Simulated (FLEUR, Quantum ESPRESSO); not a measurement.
A FLEUR input for a self-consistent single point of TaB2Mo (P1, 4 atoms in the cell) (DFT, LDA (Vosko-Wilk-Nusair), all-electron FLAPW (FLEUR), scalar-relativistic valence):

Input of the input generator:

```
TaB2Mo FLAPW
&input film=f /
5.8998194474 0.0000000000 0.0000000000
0.0000000000 3.0454920711 8.0964465433
0.0000000000 -3.0454920711 8.0964465433
1.0
1.0 1.0 1.0

4
73 -0.0229710000 0.1564450000 0.1269070000
5 0.5120820000 0.5506730000 0.5523650000
5 0.0154780000 0.4525950000 0.4287430000
42 0.4954120000 0.8402860000 0.8919840000

&comp jspins=1 /
&exco xctyp='vwn' /
&kpt div1=7 div2=7 div3=7 /
&end /
```

```xml
<?xml version="1.0" encoding="UTF-8" standalone="no"?>
<fleurInput fleurInputVersion="0.39">
   <comment>
      TaB2Mo FLAPW                                                                                        
   </comment>
   <calculationSetup>
      <cutoffs Kmax="4.3" Gmax="12.9" GmaxXC="12.9" numbands="0"/>
      <scfLoop itmax="60" minDistance="0.00001" maxIterBroyd="15" imix="Anderson" alpha="0.05" precondParam="0.0" spinf="2.0"/>
      <coreElectrons ctail="T" frcor="F" kcrel="0" coretail_lmax="0"/>
      <xcFunctional name="vwn" relativisticCorrections="F"/>
      <magnetism jspins="1"/>
      <soc l_soc="F" theta="0.0" phi="0.0" spav="F"/>
      <expertModes spex="0" secvar="F"/>
      <geometryOptimization l_f="T" forcealpha="1.0" forcemix="BFGS" epsdisp="0.00001" epsforce="0.00001"/>
      <ldaU l_linMix="F" mixParam="0.05" spinf="1.0"/>
   </calculationSetup>
   <cell>
      <bzIntegration valenceElectrons="47.0" mode="hist" fermiSmearingEnergy="0.00367493">
         <kPointListSelection listName="default-1"/>
         <!-- k-points included here -->
         <xi:include xmlns:xi="http://www.w3.org/2001/XInclude" href="kpts.xml"> </xi:include>
      </bzIntegration>
      <!-- symmetry operations included here -->
      <xi:include xmlns:xi="http://www.w3.org/2001/XInclude" href="sym.xml"> </xi:include>
      <bulkLattice scale="1.0">
         <bravaisMatrix>
            <row-1>    5.8998194473999996     0.0000000000000000     0.0000000000000000</row-1>
            <row-2>    0.0000000000000000     3.0454920711000000     8.0964465433000008</row-2>
            <row-3>    0.0000000000000000    -3.0454920711000000     8.0964465433000008</row-3>
         </bravaisMatrix>
      </bulkLattice>
   </cell>
   <atomSpecies>
      <species name="Tantalum (Ta)" element="Ta" atomicNumber="73">
         <mtSphere radius="2.34" gridPoints="827" logIncrement="0.016"/>
         <atomicCutoffs lmax="10" lnonsphr="8"/>
         <electronConfig flipSpins="F">
            <coreConfig>(1s1/2) (2s1/2) (2p1/2) (2p3/2) (3s1/2) (3p1/2) (3p3/2) (4s1/2) (3d3/2) (3d5/2) (4p1/2) (4p3/2) (4d3/2) (4d5/2)</coreConfig>
            <valenceConfig>(5s1/2) (5p1/2) (5p3/2) (6s1/2) (4f5/2) (4f7/2) (5d3/2) (5d5/2)</valenceConfig>
            <stateOccupation state="(5d3/2)" spinUp="0.6" spinDown="0.6"/>
            <stateOccupation state="(5d5/2)" spinUp="0.9" spinDown="0.9"/>
         </electronConfig>
         <energyParameters s="6" p="6" d="5" f="5"/>
         <lo type="SCLO" l="0" n="5" eDeriv="0"/>
         <lo type="SCLO" l="1" n="5" eDeriv="0"/>
         <lo type="SCLO" l="3" n="4" eDeriv="0"/>
      </species>
      <species name="Boron (B)" element="B" atomicNumber="5">
         <mtSphere radius="1.57" gridPoints="555" logIncrement="0.018"/>
         <atomicCutoffs lmax="6" lnonsphr="4"/>
         <electronConfig flipSpins="F">
            <coreConfig>(1s1/2)</coreConfig>
            <valenceConfig>(2s1/2) (2p1/2) (2p3/2)</valenceConfig>
            <stateOccupation state="(2p1/2)" spinUp="0.1666666666667" spinDown="0.1666666666667"/>
            <stateOccupation state="(2p3/2)" spinUp="0.3333333333333" spinDown="0.3333333333333"/>
         </electronConfig>
         <energyParameters s="2" p="2" d="3" f="4"/>
      </species>
      <species name="Molybdenum (Mo)" element="Mo" atomicNumber="42">
         <mtSphere radius="2.24" gridPoints="791" logIncrement="0.016"/>
         <atomicCutoffs lmax="8" lnonsphr="6"/>
         <electronConfig flipSpins="F">
            <coreConfig>(1s1/2) (2s1/2) (2p1/2) (2p3/2) (3s1/2) (3p1/2) (3p3/2) (3d3/2) (3d5/2)</coreConfig>
            <valenceConfig>(4s1/2) (4p1/2) (4p3/2) (5s1/2) (4d3/2) (4d5/2)</valenceConfig>
            <stateOccupation state="(5s1/2)" spinUp="0.5" spinDown="0.5"/>
            <stateOccupation state="(4d3/2)" spinUp="1.0" spinDown="1.0"/>
            <stateOccupation state="(4d5/2)" spinUp="1.5" spinDown="1.5"/>
         </electronConfig>
         <energyParameters s="5" p="5" d="4" f="4"/>
         <lo type="SCLO" l="0" n="4" eDeriv="0"/>
         <lo type="SCLO" l="1" n="4" eDeriv="0"/>
      </species>
   </atomSpecies>
   <atomGroups>
      <atomGroup species="Tantalum (Ta)">
         <relPos label="                   1">-.0229710000 .1564450000 .1269070000</relPos>
         <force calculate="T" relaxXYZ="TTT"/>
      </atomGroup>
      <atomGroup species="Boron (B)">
         <relPos label="                   2">-.4879180000 -.4493270000 -.4476350000</relPos>
         <force calculate="T" relaxXYZ="TTT"/>
      </atomGroup>
      <atomGroup species="Boron (B)">
         <relPos label="                   3">.0154780000 .4525950000 .4287430000</relPos>
         <force calculate="T" relaxXYZ="TTT"/>
      </atomGroup>
      <atomGroup species="Molybdenum (Mo)">
         <relPos label="                   4">.4954120000 -.1597140000 -.1080160000</relPos>
         <force calculate="T" relaxXYZ="TTT"/>
      </atomGroup>
   </atomGroups>
   <output dos="F" band="F" slice="F">
      <checks vchk="F" cdinf="F"/>
      <bandDOS minEnergy="-.5*Htr" maxEnergy="0.5*Htr" sigma="0.015" storeEVData="T"/>
      <vacuumDOS vacdos="F" integ="F" star="F" nstars="0" locx1="0.0" locy1="0.0" locx2="0.0" locy2="0.0" nstm="0" tworkf="0.0"/>
      <unfoldingBand unfoldBand="F" supercellX="1" supercellY="1" supercellZ="1"/>
      <plotting iplot="0" polar="F">
         <plot TwoD="T" vec1="  1.0  0.0  0.0" vec2="  0.0  1.0  0.0" vec3="  0.0  0.0  1.0" zero="  0.0  0.0  0.0" file="plot"/>
      </plotting>
      <chargeDensitySlicing numkpt="0" minEigenval="0.0" maxEigenval="0.0" nnne="0" pallst="F"/>
      <specialOutput eonly="F"/>
      <magneticCircularDichroism mcd="F" energyLo="-10.0" energyUp="0.0"/>
   </output>
  <!-- We include the file relax.xml here to enable relaxations (see documentation) -->
  <xi:include xmlns:xi="http://www.w3.org/2001/XInclude" href="relax.xml"> <xi:fallback/> </xi:include>
</fleurInput>
```

Question: Write the same calculation as an input for Quantum ESPRESSO.

Answer: One input that does it (others would too):

```fortran
&control
   calculation = 'scf'
   prefix = 'TaB2Mo'
   outdir = './tmp/'
   pseudo_dir = './'
   tprnfor = .true.
   tstress = .true.
/
&system
   ibrav = 0
   nat = 4
   ntyp = 3
   ecutwfc = 40
   ecutrho = 320
   occupations = 'smearing'
   smearing = 'fermi-dirac'
   degauss = 0.0073499
/
&electrons
   conv_thr = 1.0d-9
/
ATOMIC_SPECIES
Ta   180.9479  ta_lda_v1.uspp.F.UPF
B     10.8100  b_lda_v1.4.uspp.F.UPF
Mo    95.9500  mo_lda_v1.uspp.F.UPF
ATOMIC_POSITIONS crystal
Ta   -0.0229710000    0.1564450000    0.1269070000
B     0.5120820000    0.5506730000    0.5523650000
B     0.0154780000    0.4525950000    0.4287430000
Mo    0.4954120000    0.8402860000    0.8919840000
K_POINTS automatic
7 7 7  0 0 0
CELL_PARAMETERS angstrom
   3.1220500000     0.0000000000     0.0000000000
   0.0000000000     1.6116050000     4.2844550000
   0.0000000000    -1.6116050000     4.2844550000
```

Basis, cutoffs, solver keys and any potentials are the target program's own. This input uses DFT, LDA (PZ), plane waves, GBRV 1.5 ultrasoft (LDA) pseudopotentials. LDA parametrisations can differ slightly between programs.

The starting cell comes from a database of computed structures (which also holds hypothetical and non-ambient phases and stackings), without a prior relaxation at this level. Its atoms were displaced at random from the sites of space group no. 38.
